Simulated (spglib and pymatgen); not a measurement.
The cell below is in an arbitrary setting: basis, origin, orientation and order of atoms are not standard.

```yaml
crystal:
  lattice:
    - [6.85899, -7.04675, 11.81178]
    - [4.27982, -1.30541, 11.81178]
    - [-8.24077, 5.74134, 0.00000]
  atoms:
    - { symbol: Ca, position: [0.97883, 0.08208, 0.59032] }
    - { symbol: Ca, position: [0.55883, 0.70728, 0.71612] }
    - { symbol: H, position: [0.37593, 0.09018, 0.90112] }
    - { symbol: H, position: [0.83153, 0.63868, 0.10212] }
    - { symbol: H, position: [0.39283, 0.25318, 0.49072] }
    - { symbol: H, position: [0.81493, 0.14308, 0.13422] }
    - { symbol: H, position: [0.70613, 0.15068, 0.20432] }
    - { symbol: H, position: [0.16173, 0.69918, 0.40532] }
    - { symbol: H, position: [0.14483, 0.53618, 0.81572] }
    - { symbol: H, position: [0.51333, 0.16188, 0.19372] }
    - { symbol: H, position: [0.02433, 0.62748, 0.11272] }
    - { symbol: H, position: [0.72273, 0.64628, 0.17222] }
    - { symbol: H, position: [0.48553, 0.87378, 0.41112] }
    - { symbol: H, position: [0.05213, 0.91558, 0.89532] }
    - { symbol: O, position: [0.66203, 0.46798, 0.87412] }
    - { symbol: O, position: [0.33843, 0.79218, 0.38152] }
    - { symbol: O, position: [0.58983, 0.82588, 0.97172] }
    - { symbol: O, position: [0.80973, 0.77478, 0.95272] }
    - { symbol: O, position: [0.72793, 0.01458, 0.35372] }
    - { symbol: O, position: [0.94783, 0.96348, 0.33472] }
    - { symbol: O, position: [0.19923, 0.99718, 0.92492] }
    - { symbol: O, position: [0.84473, 0.50018, 0.31422] }
    - { symbol: O, position: [0.35003, 0.22618, 0.49482] }
    - { symbol: O, position: [0.68803, 0.71968, 0.67502] }
    - { symbol: O, position: [0.33113, 0.00498, 0.23162] }
    - { symbol: O, position: [0.18763, 0.56318, 0.81162] }
    - { symbol: O, position: [0.87563, 0.32138, 0.43232] }
    - { symbol: O, position: [0.39893, 0.34538, 0.41002] }
    - { symbol: O, position: [0.13873, 0.44398, 0.89642] }
    - { symbol: O, position: [0.20653, 0.78438, 0.07482] }
    - { symbol: O, position: [0.84963, 0.06968, 0.63142] }
    - { symbol: O, position: [0.69293, 0.28918, 0.99222] }
    - { symbol: P, position: [0.77323, 0.01738, 0.54502] }
    - { symbol: P, position: [0.97933, 0.08698, 0.08682] }
    - { symbol: P, position: [0.55833, 0.70238, 0.21962] }
    - { symbol: P, position: [0.76443, 0.77198, 0.76142] }
```

### Question
Determine the space group and list the independent atoms.

### Answer
Triclinic, point group -1, Pearson symbol aP36; the primitive cell holds 36 atoms. Sites, in one of the equivalent choices of origin:

Space group P-1 (No. 2); a = 5.662 Å, b = 6.294 Å, c = 11.964 Å, α = 92.99°, β = 96.63°, γ = 114.19°

| atom | site | symmetry | x | y | z |
|---|---|---|---|---|---|
| Ca | 2i | 1 | 0.0397 | 0.7729 | 0.1026 |
| H | 2i | 1 | 0.4379 | 0.5412 | 0.1958 |
| H | 2i | 1 | 0.6865 | 0.0651 | 0.2055 |
| H | 2i | 1 | 0.3550 | 0.2865 | 0.5175 |
| H | 2i | 1 | 0.0288 | 0.7040 | 0.4883 |
| H | 2i | 1 | 0.0547 | 0.1408 | 0.3026 |
| H | 2i | 1 | 0.1422 | 0.1138 | 0.6933 |
| P | 2i | 1 | 0.5308 | 0.2769 | 0.0972 |
| P | 2i | 1 | 0.2647 | 0.6126 | 0.3729 |
| O | 2i | 1 | 0.7612 | 0.3413 | 0.0329 |
| O | 2i | 1 | 0.2544 | 0.1723 | 0.0335 |
| O | 2i | 1 | 0.5942 | 0.5161 | 0.1726 |
| O | 2i | 1 | 0.5204 | 0.0851 | 0.1814 |
| O | 2i | 1 | 0.2224 | 0.6026 | 0.2442 |
| O | 2i | 1 | 0.4289 | 0.2396 | 0.5873 |
| O | 2i | 1 | 0.1215 | 0.7586 | 0.4210 |
| O | 2i | 1 | 0.1760 | 0.3733 | 0.4192 |
| O | 2i | 1 | 0.0663 | 0.0025 | 0.7478 |

Structure: Materials Project mp-706278, relaxed with DFT. Worked out with spglib and pymatgen to 0.01 Å.
